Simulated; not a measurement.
Output of an unnamed-code run (abridged):

```
WARN basis.ecutwfc = 420 eV, the default
WARN dft: RAYON_NUM_THREADS=1 ignored (pool sized by the plan → 1); use --threads N
Pseudopotentials: kind: paw
Pseudopotential: Ca, paw, valence charge 10
Pseudopotential: Mg, paw, valence charge 10
Crystal: 12 atoms, lattice volume = 344.856 Å³
Basis set: ecut = 420 eV, 6729 PW (Γ)
Bands: 72, of which v1, the nominal top of the filled ones, is band 60 counted from 1 (59 counted from 0)
Symmetry: 1 space group operations
Space group: P1 (ITA 1), of the structure as read, at distance tolerance 7.0e-5 Å
k-points: 26 of 48 (time reversal used)
PAW frozen core: Ca, regenerated for the run's functional, and the local potential with it
PAW frozen core: Mg, regenerated for the run's functional, and the local potential with it
Initial density: superposition of atomic densities (neutral atoms: chi_scale 0, normalization atom), corrected by the library's trained network
Initial wavefunctions: pseudopotential atomic-orbital guess
Eigensolver: davidson
Functional: x = slater, c = lda
SCF iter   1: F=—  HF=-22304.415435 eV  |F-HF|=—  |Δ(HF+E_count)|=         —  Δρ=5.14e-3  dr2=3.86e-2  ethr=1.77e-3  ⟨swp⟩=13.0  Hψ=9276  notcnv=0
all-band conjugate gradients solve this SCF's bands
preconditioner: auto → Kerker (q_TF=auto, 2.288 Å⁻¹)
SCF iter   2: F=—  HF=-22304.389269 eV  |F-HF|=—  |Δ(HF+E_count)|=   2.62e-2  S|Δr|=    0.00e0  Δρ=2.20e-3  dr2=1.12e-2  ethr=3.22e-5  ⟨swp⟩=2.0  Hψ=3658  notcnv=0
SCF iter   3: F=—  HF=-22304.387807 eV  |F-HF|=—  |Δ(HF+E_count)|=   1.46e-3  S|Δr|=    0.00e0  Δρ=7.00e-4  dr2=2.24e-3  ethr=9.30e-6  ⟨swp⟩=2.0  Hψ=2807  notcnv=0
SCF iter   4: F=—  HF=-22304.387805 eV  |F-HF|=—  |Δ(HF+E_count)|=   2.37e-6  S|Δr|=    0.00e0  Δρ=1.03e-4  dr2=5.73e-5  ethr=1.86e-6  ⟨swp⟩=2.0  Hψ=2065  notcnv=0
SCF iter   5: F=—  HF=-22304.387763 eV  |F-HF|=—  |Δ(HF+E_count)|=   4.18e-5  S|Δr|=    0.00e0  Δρ=2.13e-5  dr2=2.49e-6  ethr=4.77e-8  ⟨swp⟩=2.1  Hψ=2245  notcnv=0
SCF iter   6: F=—  HF=-22304.387763 eV  |F-HF|=—  |Δ(HF+E_count)|=   2.66e-7  S|Δr|=    0.00e0  Δρ=6.18e-6  dr2=2.52e-7  ethr=2.08e-9  ⟨swp⟩=2.3  Hψ=2613  notcnv=0
SCF iter   7: F=-22304.387763 eV  HF=-22304.387763 eV  |F-HF|=1.17e-8  |Δ(HF+E_count)|=   5.40e-8  S|Δr|=    0.00e0  Δρ=2.18e-6  dr2=2.01e-8  ethr=8.33e-11  ⟨swp⟩=11.5  Hψ=7858  notcnv=0
SCF 1 converged in 7 iterations: F = -22304.387763 eV  dr2 = 2.01e-8
SCF converged after 7 iterations
Stability not checked (fill_not_monotonic)
Free energy (F): -22304.387763 eV
Harris-Foulkes:  -22304.387763 eV  (|F-HF|=1.17e-8)
Internal energy: -22304.379434 eV  (E = F + TS)
E sigma→0 (E₀):  -22304.384986 eV
Entropy (-TS):   -0.008329 eV (-0.694 meV/atom)
Fermi energy:    5.219473 eV
--- Per-component energies (eV) ---
  E_band       = -3554.436374
  E_kinetic    = 1701.598587
  E_local      = -16755.294233  (includes V_loc(G=0)·N_el)
  E_nonlocal   = 1041.296124
  E_hartree    = 5958.944462
  E_xc         = -759.769146
  E_vxc        = -964.509597  (∫ρ·V_xc dr)
  E_paw        = -5435.938620  (= ΣΔE_a)
  E_vpaw       = -495.418820  (= ΣTr[D̂ρ^β])
  E_aug_tail   = -0.000018  (compensation charges beyond the density's cutoff)
  E_ewald      = -8057.553087
  E_core_change = 2.336498  (= ΣΔE_core)
  E_smearing   = -0.008329  (= −TS)
  E_closure    = -0.000000  (closes the sum)
  Σ components = -22304.387763   (vs F -22304.387763, Δ=0.00e0)
--- Forces (eV/Å), atoms counted from 1 ---
  atom   1  Ca     0.01706339     0.02762276    -0.06661066
  atom   2  Ca     0.01791220    -0.06739388     0.07598679
  atom   3  Ca     0.11419198     0.02803209     0.12719240
  atom   4  Ca     0.05185956     0.01475087     0.04100670
  atom   5  Mg    -0.03444298    -0.07269164     0.26445170
  atom   6  Mg    -0.04782665    -0.02617257    -0.10471834
  atom   7  Mg    -0.23180183     0.29883286    -0.04100341
  atom   8  Mg     0.01400466     0.04257744    -0.04103821
  atom   9  Mg     0.14343468     0.00090820     0.02570929
  atom  10  Mg     0.07721811     0.06394868    -0.07695506
  atom  11  Mg     0.03525000    -0.28182524    -0.11643456
  atom  12  Mg    -0.15687802    -0.02858781    -0.08759913
  max |Σ_I F_I| component: 1.49e-5 eV/Å
--- Stress (GPa, compression-positive) ---
       -2.608329      -0.069834       0.038176
       -0.069834      -2.528543      -0.019071
        0.038176      -0.019071      -2.043551
  P = ⅓ Tr σ = -2.3935 GPa (-23.935 kbar)
  The stress holds the Pulay correction. Without it, at fixed plane waves, as pw.x and ABINIT print it: P = -2.3961 GPa
--- Band table (eV; the first three rows and the last of 26) ---
  k-point 0: bands = ["-70.0384", "-70.0355", "-70.0352", "-70.0328", "-70.0310", "-70.0309", "-69.9928", "-69.9837", "-37.4885", "-37.4837", "-37.4705", "-37.4674", "-37.4674", "-37.4670", "-37.4610", "-37.4586", "-37.4563", "-37.4548", "-37.4541", [...]
  k-point 1: bands = ["-70.0384", "-70.0355", "-70.0352", "-70.0328", "-70.0310", "-70.0309", "-69.9928", "-69.9837", "-37.4885", "-37.4838", "-37.4705", "-37.4674", "-37.4674", "-37.4670", "-37.4605", "-37.4588", "-37.4563", "-37.4548", "-37.4541", [...]
  k-point 2: bands = ["-70.0383", "-70.0354", "-70.0352", "-70.0327", "-70.0311", "-70.0309", "-69.9928", "-69.9837", "-37.4857", "-37.4808", "-37.4703", "-37.4672", "-37.4661", "-37.4652", "-37.4605", "-37.4585", "-37.4567", "-37.4562", "-37.4554", [...]
  k-point 25: bands = ["-70.0382", "-70.0354", "-70.0353", "-70.0328", "-70.0312", "-70.0309", "-69.9928", "-69.9837", "-37.4809", "-37.4767", "-37.4726", "-37.4671", "-37.4636", "-37.4619", "-37.4601", "-37.4595", "-37.4586", "-37.4583", [...]
```

The structure:

```
CELL_PARAMETERS angstrom
      6.26130     0.00000     0.00000
     -3.13065     5.42244     0.00000
      0.00000     0.00000    10.15730
ATOMIC_POSITIONS crystal
  Ca 0.33362 0.66550 0.06369
  Ca 0.66568 0.33947 0.55812
  Ca 0.32651 0.66829 0.43430
  Ca 0.66142 0.33001 0.93626
  Mg 0.00458 0.00503 0.99408
  Mg 0.00393 0.00184 0.50389
  Mg 0.83827 0.64904 0.24992
  Mg 0.16978 0.82587 0.75070
  Mg 0.32966 0.17068 0.24698
  Mg 0.16120 0.33625 0.75208
  Mg 0.83827 0.18205 0.25631
  Mg 0.66707 0.82596 0.75369
```

Question: What input produced this log?

Answer: Other spellings and defaults could give the same log, and not every line can be read from it. The input that was run (DFT, LDA (PW92), plane waves, default PAW files made with PBE):

Input for the unnamed code:
```yaml
crystal:
  lattice:
    - [6.261300, 0.000000, 0.000000]
    - [-3.130650, 5.422445, 0.000000]
    - [0.000000, 0.000000, 10.157300]
  atoms:
    - { symbol: Ca, position: [0.333622, 0.665501, 0.063685] }
    - { symbol: Ca, position: [0.665677, 0.339474, 0.558122] }
    - { symbol: Ca, position: [0.326512, 0.668291, 0.434297] }
    - { symbol: Ca, position: [0.661424, 0.330013, 0.936258] }
    - { symbol: Mg, position: [0.004585, 0.005027, -0.005917] }
    - { symbol: Mg, position: [0.003930, 0.001842, 0.503890] }
    - { symbol: Mg, position: [0.838266, 0.649040, 0.249916] }
    - { symbol: Mg, position: [0.169781, 0.825866, 0.750695] }
    - { symbol: Mg, position: [0.329657, 0.170679, 0.246977] }
    - { symbol: Mg, position: [0.161205, 0.336247, 0.752079] }
    - { symbol: Mg, position: [0.838270, 0.182055, 0.256309] }
    - { symbol: Mg, position: [0.667073, 0.825965, 0.753690] }
kpoints:
  mp_grid:
    grid: [4, 4, 3]
hamiltonian:
  xc: lda
  pseudopotentials:
    kind: paw
scf:
  occupations:
    method: cold
    width: 0.01 Ry
output:
  forces: true
  eigenvalues: true
  stress: true
```

The starting cell comes from a database of published, mostly measured structures (it also holds non-ambient and calculated ones), without a prior relaxation at this level. Its atoms were displaced at random from the sites of space group no. 194. The unnamed code's pressure includes its estimate of the finite-basis (Pulay) stress.

The unnamed code is a first-principles code.
